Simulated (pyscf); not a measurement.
H₃Si–N(SiH₃)–SiH₃ (SMILES [SiH3]N([SiH3])[SiH3]) + SiH₄ (SMILES [SiH4]) → H₃Si–NH–SiH₃ (SMILES [SiH3]N[SiH3]) + H₃Si–SiH₃ (SMILES [SiH3][SiH3]) (four-centre exchange; singlet surface; N–Si, H–Si broken, H–N, Si–Si formed). PySCF, gas phase, ωB97X-D3(BJ)/def2-SVP geometries. Energies in kcal/mol from the separated reactants.

```json
[
 {"level": "ωB97X-D3(BJ)/def2-TZVP", "barrier": "55.2", "reaction energy": "+13.8"},
 {"level": "PBE/def2-TZVP", "barrier": "(withheld)", "reaction energy": "+8.1"},
 {"level": "r²SCAN/def2-TZVP", "barrier": "(withheld)", "reaction energy": "(withheld)"},
 {"level": "B3LYP-D3(BJ)/def2-TZVP", "barrier": "54.4", "reaction energy": "+13.7"},
 {"level": "PBE0-D3(BJ)/def2-TZVP", "barrier": "49.7", "reaction energy": "+10.7"},
 {"level": "ωB97M-D3(BJ)/def2-TZVP", "barrier": "56.4", "reaction energy": "+14.4"}
]
```

Question: What belongs in the gaps?

Answer: 
- PBE/def2-TZVP, barrier: 48.6
- r²SCAN/def2-TZVP, barrier: 53.5
- r²SCAN/def2-TZVP, reaction energy: +12.0

The functionals in the table span 7.8 kcal/mol in this barrier, from PBE to ωB97M-D3(BJ)/def2-TZVP. On the product side the descent ends in a complex, 4.9 kcal/mol under the separated species and 46.4 kcal/mol under the saddle at ωB97X-D3(BJ)/def2-TZVP. At the saddle there is also a short Si–Si contact that neither side keeps. One saddle was located; it need not be the lowest between these sides.
